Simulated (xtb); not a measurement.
Zr(OH)4 (H₄O₄Zr), SMILES [OH][Zr]([OH])([OH])[OH], multiplicity 1. All values are semi-empirical tight-binding results from xtb (GFN2-xTB unless named), good for trends rather than for accurate numbers. The structure is a stationary point at GFN2-xTB. The multiplicity is an assumed one; other spin states were not compared. The isomer is the one that the SMILES or the coordinates give; other isomers of the formula were not compared. The values are those of a single conformer.

Optimised geometry:

Bonds (Å): Zr1–O2 1.891, Zr1–O4 1.891, Zr1–O6 1.891, Zr1–O8 1.891, O2–H3 0.967, O4–H5 0.967, O6–H7 0.967, O8–H9 0.967. Angles (°): O2–Zr1–O4 106.4, O2–Zr1–O6 115.4, O2–Zr1–O8 106.6, O4–Zr1–O6 106.5, O4–Zr1–O8 115.7, O6–Zr1–O8 106.6, Zr1–O2–H3 120.3, Zr1–O4–H5 120.2, Zr1–O6–H7 120.2, Zr1–O8–H9 120.8.

For metal compounds this method's bond lengths and energies can be far off.

Task: Estimate the properties. (Estimate from the structure and the level; the computed values follow.)

Result: 
```json
{
  "point_group_as_xtb_finds_it": "S4",
  "orbital_gap": "4.87 eV",
  "zero_point_energy": "27.7 kcal/mol",
  "G − E(el) at 298.15 K (modified RRHO)": "5.8 kcal/mol"
}
```

Computed atomic charges and the Wiberg bond orders between heavy atoms:
charges (e) Zr1 1.30, O2 -0.64, H3 0.31, O4 -0.64, H5 0.31, O6 -0.64, H7 0.31, O8 -0.64, H9 0.31. Bond orders Zr1–O2 0.99, Zr1–O4 0.99, Zr1–O6 0.99, Zr1–O8 0.99.
